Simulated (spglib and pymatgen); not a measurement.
Space group I4/mmm (No. 139); a = b = 4.3181 Å, c = 3.7067 Å, α = β = γ = 90.00°

```tsv
atom	site	symmetry	x	y	z
H	4e	4mm	0.0000	0.0000	0.1000
```

Question: Generate every atomic position in the conventional cell.

Answer: 4 atoms, in fractional coordinates:

| atom | x | y | z |
|---|---|---|---|
| H | 0.0000 | 0.0000 | 0.1000 |
| H | 0.0000 | 0.0000 | 0.9000 |
| H | 0.5000 | 0.5000 | 0.4000 |
| H | 0.5000 | 0.5000 | 0.6000 |

The structure is the DFT-relaxed one (GGA, GGA+U or r2SCAN) of Materials Project entry mp-850274. Analysis: spglib and pymatgen, 0.01 Å.
